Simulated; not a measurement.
Input for the program: U-B3LYP-D3(BJ)/def2-TZVP on FSi (SMILES F[Si]), 2S+1 = 2, a spin state set in the input, which need not be the lowest.

Input for the program:
```yaml
crystal:
  periodic: [false, false, false]
  atoms:
    - {symbol: F, position_ang: [0.84241648, 0.00000000, 0.00000000]}
    - {symbol: Si, position_ang: [-0.84241648, 0.00000000, 0.00000000]}
basis:
  gaussian:
    orbitals: def2-TZVP
hamiltonian:
  xc: b3lyp
  dispersion: d3bj
magnetization: {spin_polarized: true, initial_magnetization: 1}
relax: {f_tol: 0.003, max_steps: 120}
```

Program output:

```
WARN dft: RAYON_NUM_THREADS=2 ignored (pool sized by the plan → 2); use --threads N
Functional definition: B3LYP
integrals: 0.01 GiB planned
417 factors; their error is unknown
mean field: 0.17 GiB planned
mean field evaluation 1: about -10593.6695 eV, gradient 2.6e1 eV
mean field evaluation 2: about -10582.7035 eV, gradient 6.5e1 eV
mean field evaluation 4: about -10595.6423 eV, gradient 8.4e-1 eV
mean field evaluation 8: about -10595.6788 eV, gradient 7.5e-3 eV
mean field evaluation 16: about -10595.5405 eV, gradient 3.2e0 eV
mean field -10595.67882518 eV, -389.3840148163 hartree, gradient 3.7e-5 eV, S^2 0.755325; 1 other end points of the search recorded, 0 dependent functions left out
the calculation of the forces begins
reference -10595.67899083 eV, -389.3840209039 hartree; 12, 11 occupied and 56, 57 virtual orbitals, 417 factors
relax step   1: F+E_penalty+E_count = -10595.70363799 eV  Δ(F+E_penalty+E_count) = +0.000e0 eV  max|allowed force component| = 1.585e0 eV/Å  Δτ_max = 0.0000 Å  (46 SCF iters, accepted)
these checks for a lower state are left out or cut short: starts, cluster_reference, orbital_swaps, neighbouring_geometries, increment
integrals: 0.01 GiB planned
417 factors; their error is unknown
mean field: 0.17 GiB planned
mean field evaluation 32: about -10595.7112 eV, gradient 1.6e-5 eV
mean field -10595.71124997 eV, -389.3852064053 hartree, gradient 1.6e-5 eV, S^2 0.755338; 0 other end points of the search recorded, 0 dependent functions left out
the calculation of the forces begins
reference -10595.71141626 eV, -389.3852125165 hartree; 12, 11 occupied and 56, 57 virtual orbitals, 417 factors
relax step   2: F+E_penalty+E_count = -10595.73607351 eV  Δ(F+E_penalty+E_count) = -3.244e-2 eV  max|allowed force component| = 1.071e0 eV/Å  Δτ_max = 0.0122 Å  (30 SCF iters, accepted)
these checks for a lower state are left out or cut short: starts, cluster_reference, orbital_swaps, neighbouring_geometries, increment
integrals: 0.01 GiB planned
417 factors; their error is unknown
mean field: 0.17 GiB planned
mean field -10595.73374736 eV, -389.3860331691 hartree, gradient 2.6e-5 eV, S^2 0.755357; 0 other end points of the search recorded, 0 dependent functions left out
the calculation of the forces begins
reference -10595.73391459 eV, -389.3860393147 hartree; 12, 11 occupied and 56, 57 virtual orbitals, 417 factors
relax step   3: F+E_penalty+E_count = -10595.75859077 eV  Δ(F+E_penalty+E_count) = -2.252e-2 eV  max|allowed force component| = 2.041e-1 eV/Å  Δτ_max = 0.0243 Å  (30 SCF iters, accepted)
these checks for a lower state are left out or cut short: starts, cluster_reference, orbital_swaps, neighbouring_geometries, increment
integrals: 0.01 GiB planned
417 factors; their error is unknown
mean field: 0.17 GiB planned
mean field -10595.73444974 eV, -389.3860589810 hartree, gradient 1.3e-5 eV, S^2 0.755355; 0 other end points of the search recorded, 0 dependent functions left out
the calculation of the forces begins
reference -10595.73461686 eV, -389.3860651229 hartree; 12, 11 occupied and 56, 57 virtual orbitals, 417 factors
relax step   4: F+E_penalty+E_count = -10595.75929042 eV  Δ(F+E_penalty+E_count) = -6.997e-4 eV  max|allowed force component| = 2.692e-3 eV/Å  Δτ_max = 0.0035 Å  (32 SCF iters, accepted)
integrals: 0.01 GiB planned
417 factors; their error is unknown
mean field: 0.17 GiB planned
mean field evaluation 64: about -10595.7344 eV, gradient 3.3e-5 eV
mean field -10595.73444974 eV, -389.3860589810 hartree, gradient 1.3e-5 eV, S^2 0.755355; 2 other end points of the search recorded, 0 dependent functions left out
the calculation of the forces begins
reference -10595.73461686 eV, -389.3860651229 hartree; 12, 11 occupied and 56, 57 virtual orbitals, 417 factors
Total energy: -10595.75945755 eV, -389.3869780013 hartree
Atom 0 at     0.809483     0.000000    -0.000000 Å, force    -0.002692     0.000000     0.000000 eV/Å
Atom 1 at    -0.809483    -0.000000     0.000000 Å, force     0.002692    -0.000000    -0.000000 eV/Å
Dipole moment:    -0.209642     0.000000     0.000000 e Å
```

The run converged.

Cost: roughly 6 core-seconds.
